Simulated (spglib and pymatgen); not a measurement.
Space group Fm-3m (No. 225); a = b = c = 9.157 Å, α = β = γ = 90.00°

| atom | site | symmetry | x | y | z |
|---|---|---|---|---|---|
| K | 4b | m-3m | 0.5000 | 0.5000 | 0.5000 |
| Cs | 8c | -43m | 0.2500 | 0.2500 | 0.2500 |
| Ga | 4a | m-3m | 0.0000 | 0.0000 | 0.0000 |
| F | 24e | 4m.m | 0.0000 | 0.0000 | 0.2119 |

Q: Which lines does a powder of this crystal give with Cu Kα1 radiation (λ = 1.54056 Å)?

A: Simulated powder pattern, Cu Kα1, λ = 1.54056 Å (kinematic, ideal powder, no thermal factors, no anomalous dispersion; the 30 strongest lines at most, above 1 %, up to 2θ = 90°):

| 2θ (°) | d (Å) | I/Imax (%) | hkl |
|---|---|---|---|
| 16.76 | 5.287 | 7.0 | (111) |
| 19.37 | 4.579 | 9.3 | (200) |
| 27.53 | 3.238 | 100 | (220) |
| 33.88 | 2.643 | 21 | (222) |
| 39.32 | 2.289 | 36 | (400) |
| 44.19 | 2.048 | 6.7 | (420) |
| 48.67 | 1.869 | 37 | (422) |
| 51.84 | 1.762 | 2.2 | (511)+(333) |
| 56.83 | 1.619 | 21 | (440) |
| 59.69 | 1.548 | 1.1 | (531) |
| 60.62 | 1.526 | 3.9 | (442)+(600) |
| 64.28 | 1.448 | 20 | (620) |
| 67.83 | 1.381 | 5.7 | (622) |
| 71.29 | 1.322 | 6.5 | (444) |
| 73.84 | 1.282 | 1.0 | (551)+(711) |
| 74.68 | 1.270 | 1.2 | (640) |
| 78.02 | 1.224 | 22 | (642) |
| 84.59 | 1.145 | 3.0 | (800) |
| 87.84 | 1.110 | 2.8 | (820)+(644) |

Coordinates from mp-989531 of the Materials Project (computed, not measured). (spglib and pymatgen; tolerance 0.01 Å.)
